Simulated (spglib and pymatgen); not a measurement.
Space group P6₃22 (No. 182); a = b = 4.6814 Å, c = 4.2998 Å, α = β = 90.00°, γ = 120.00°

| atom | site | symmetry | x | y | z |
|---|---|---|---|---|---|
| Fe | 6g | .2. | 0.0000 | 0.3216 | 0.0000 |
| N | 2d | 3.2 | 0.6667 | 0.3333 | 0.2500 |

The cell is strained by +3 % along [001]; perpendicular directions and fractional coordinates are kept.

Question: What space group results, and how do the sites split?

Answer: Hexagonal, point group 622 (order 12, from 12), Pearson symbol hP8. Geometry alone; nothing is said of energy. Sites in one of the equivalent settings:

Space group P6₃22 (No. 182); a = 4.681 Å, b = 4.681 Å, c = 4.429 Å, α = 90.00°, β = 90.00°, γ = 120.00°

| atom | site | symmetry | x | y | z |
|---|---|---|---|---|---|
| Fe | 6g | .2. | 0.0000 | 0.3216 | 0.0000 |
| N | 2d | 3.2 | 0.6667 | 0.3333 | 0.2500 |

Coordinates from mp-1804 of the Materials Project (computed, not measured). By spglib and pymatgen, symprec 0.01 Å.
